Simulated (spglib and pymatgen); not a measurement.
```cif
data_B4CrTa
_chemical_formula_sum 'Ta1 Cr1 B4'
_space_group_name_H-M_alt 'P 1'
_space_group_IT_number 1
_cell_length_a 3.06880
_cell_length_b 3.06880
_cell_length_c 6.20777
_cell_angle_alpha 90.000
_cell_angle_beta 90.000
_cell_angle_gamma 120.000
loop_
_space_group_symop_operation_xyz
  'x, y, z'
loop_
_atom_site_label
_atom_site_type_symbol
_atom_site_fract_x
_atom_site_fract_y
_atom_site_fract_z
_atom_site_occupancy
Ta1 Ta 0.00000 0.00000 0.50000 1
Cr1 Cr 0.00000 0.00000 0.00000 1
B1 B 0.33333 0.66667 0.76655 1
B2 B 0.66667 0.33333 0.23345 1
B3 B 0.66667 0.33333 0.76655 1
B4 B 0.33333 0.66667 0.23345 1
```

### Question
What is the symmetry of this crystal? Give space group, standard cell and sites.

### Answer
Hexagonal, point group 6/mmm, Pearson symbol hP6; the primitive cell holds 6 atoms. Sites, in one of the equivalent choices of origin:

Space group P6/mmm (No. 191); a = b = 3.069 Å, c = 6.208 Å, α = β = 90.00°, γ = 120.00°

| atom | site | symmetry | x | y | z |
|---|---|---|---|---|---|
| Ta | 1b | 6/mmm | 0.0000 | 0.0000 | 0.5000 |
| Cr | 1a | 6/mmm | 0.0000 | 0.0000 | 0.0000 |
| B | 4h | 3m. | 0.3333 | 0.6667 | 0.2335 |

The structure is the DFT-relaxed one (GGA, GGA+U or r2SCAN) of Materials Project entry mp-1217958. (spglib and pymatgen; tolerance 0.01 Å.)
